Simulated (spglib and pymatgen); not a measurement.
```cif
data_Au4Ga4In2
_chemical_formula_sum 'In2 Ga4 Au4'
_space_group_name_H-M_alt 'P63/mmc'
_space_group_IT_number 194
_space_group_name_Hall '-P 6c 2c'
_cell_length_a 4.23922
_cell_length_b 4.23922
_cell_length_c 12.99174
_cell_angle_alpha 90.000
_cell_angle_beta 90.000
_cell_angle_gamma 120.000
loop_
_atom_site_label
_atom_site_type_symbol
_atom_site_symmetry_multiplicity
_atom_site_Wyckoff_symbol
_atom_site_fract_x
_atom_site_fract_y
_atom_site_fract_z
_atom_site_occupancy
In1 In 2 b 0.00000 0.00000 0.25000 1
Ga1 Ga 4 f 0.66667 0.33333 0.06397 1
Au1 Au 4 f 0.33333 0.66667 0.13755 1
```

Question: Compute the powder pattern for Cu Kα radiation (λ = 1.54184 Å).

Answer: Simulated powder pattern, Cu Kα, λ = 1.54184 Å (kinematic, ideal powder, no thermal factors, no anomalous dispersion; the 30 strongest lines at most, above 1 %, up to 2θ = 90°):

```csv
2θ (°),I/Imax (%),hkl
13.63,7.3,(0002)
24.24,24,(1 0 -1 0)
25.21,81,(1 0 -1 1)
27.46,17,(0004)
27.92,27,(1 0 -1 2)
31.96,3.6,(1 0 -1 3)
36.95,65,(1 0 -1 4)
42.63,86,(1 0 -1 5)
42.66,100,(1 1 -2 0)
48.83,7.2,(1 0 -1 6)
49.67,3.6,(2 0 -2 0)
50.19,13,(2 0 -2 1)
51.48,19,(1 1 -2 4)
51.75,4.7,(2 0 -2 2)
55.48,3.1,(1 0 -1 7)
57.69,18,(2 0 -2 4)
61.89,29,(2 0 -2 5)
67.50,3.0,(2 1 -3 0)
67.94,11,(2 1 -3 1)
69.24,3.7,(2 1 -3 2)
70.04,17,(1 0 -1 9)
72.80,3.8,(0 0 0 10)
73.46,8.2,(1 1 -2 8)
74.34,17,(2 1 -3 4)
78.08,30,(2 1 -3 5)
78.09,17,(3 0 -3 0)
82.58,3.2,(2 1 -3 6)
84.63,5.1,(3 0 -3 4)
85.59,10,(2 0 -2 9)
88.21,14,(1 1 -2 10)
```

The structure is the DFT-relaxed one (GGA, GGA+U or r2SCAN) of Materials Project entry mp-1080559. By spglib and pymatgen, symprec 0.01 Å.
